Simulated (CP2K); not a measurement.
CP2K 2026.2, DFT, PBE, Gaussian and plane waves, DZVP-MOLOPT bases, GTH-PBE potentials: P, supercell, atoms displaced (from the phase in space group 6, mp-1094075) (P10), 10 atoms. Basis and mesh were picked for this test and aren't claimed converged.

```yaml
cell: 5.64, 19.63, 6.33 Å; 90, 104.7, 90°
distance_to_the_nearest_atom: 2.12 to 2.19 Å
task: scf
basis: P=DZVP-MOLOPT-SR-GTH-q5
GLOBAL/RUN_TYPE: ENERGY_FORCE
GLOBAL/PRINT_LEVEL: LOW
QS/METHOD: GPW
QS/EPS_DEFAULT: 1e-12
MGRID/CUTOFF: 280 Ry
MGRID/REL_CUTOFF: 50 Ry
SCF/SCF_GUESS: ATOMIC
SCF/EPS_SCF: 1e-06
SCF/MAX_SCF: 150
SCF/DIAGONALIZATION/ALGORITHM: STANDARD
SCF/ADDED_MOS: 6
SCF/SMEAR/METHOD: FERMI_DIRAC
SCF/SMEAR/ELECTRONIC_TEMPERATURE: [K] 300
KPOINTS/SCHEME: MONKHORST-PACK 4 1 4
KPOINTS/GAMMA_CENTERED: T
GLOBAL/PREFERRED_DIAG_LIBRARY: ELPA (default)
MGRID/NGRIDS: 4 (default)
basis_functions: 130
```

Settings of this run: SCF/MIXING/METHOD = DIRECT_P_MIXING, SCF/MIXING/ALPHA = 0.4, SCF/MIXING/NSKIP = 0, SCF/MIXING/BETA = 0.5; 2 ranks.

```tsv
step	method	convergence	change of energy (Ha)
1	P_Mix/Diag.	0.59087287	-6.66E+01
2	P_Mix/Diag.	0.34684035	3.10E-01
3	P_Mix/Diag.	0.20667918	1.88E-01
4	P_Mix/Diag.	0.12224175	1.14E-01
5	P_Mix/Diag.	0.07332894	6.83E-02
6	P_Mix/Diag.	0.04960853	4.12E-02
7	P_Mix/Diag.	0.07189400	2.55E-02
8	P_Mix/Diag.	0.12714015	1.78E-02
9	P_Mix/Diag.	0.23450580	1.99E-02
10	P_Mix/Diag.	0.44884168	4.69E-02
11	P_Mix/Diag.	1.40343528	2.16E-01
12	P_Mix/Diag.	2.72770619	2.51E+00
13	P_Mix/Diag.	3.36684614	1.27E+01
14	P_Mix/Diag.	2.55665285	1.94E+00
…	…	…	…
76	P_Mix/Diag.	2.32740071	-9.18E-02
77	P_Mix/Diag.	2.26428501	1.45E-01
78	P_Mix/Diag.	2.22919238	-1.86E-01
79	P_Mix/Diag.	2.47850679	1.21E-01
80	P_Mix/Diag.	2.32912218	-8.30E-02
81	P_Mix/Diag.	2.26619768	1.27E-01
82	P_Mix/Diag.	2.22962354	-1.58E-01
83	P_Mix/Diag.	2.45669479	1.27E-01
…	…	…	…
143	P_Mix/Diag.	2.42645201	1.61E-01
144	P_Mix/Diag.	2.32815632	-1.67E-01
145	P_Mix/Diag.	2.22920927	1.69E-01
146	P_Mix/Diag.	2.28355665	-1.71E-01
147	P_Mix/Diag.	2.36544978	2.21E-01
148	P_Mix/Diag.	2.37321496	-2.51E-01
149	P_Mix/Diag.	2.23806019	2.08E-01
150	P_Mix/Diag.	2.31292002	-1.84E-01
```

It was not converged within MAX_SCF = 150.

Question: What should be changed so that self-consistency is reached?

Answer: One answer among several that fit: SCF/MIXING/METHOD = PULAY_MIXING, SCF/MIXING/NBUFFER = 8 (19 SCF steps) or SCF/MIXING/METHOD = BROYDEN_MIXING, SCF/MIXING/NBUFFER = 8 (20 SCF steps) or SCF/MIXING/METHOD = BROYDEN_MIXING, SCF/MIXING/NBUFFER = 20 (20 SCF steps) or SCF/MIXING/METHOD = BROYDEN_MIXING, SCF/MIXING/NBUFFER = 4 (22 SCF steps), all else kept. The other changes of this size gave: SCF/MIXING/METHOD = BROYDEN_MIXING, SCF/MIXING/NBUFFER = 2 (25). With more settings changed, the fewest of all runs of this system: SCF/MIXING/METHOD = BROYDEN_MIXING, SCF/MIXING/NBUFFER = 8, SCF/MIXING/BETA = 0.25 (15). Counts are of single runs.
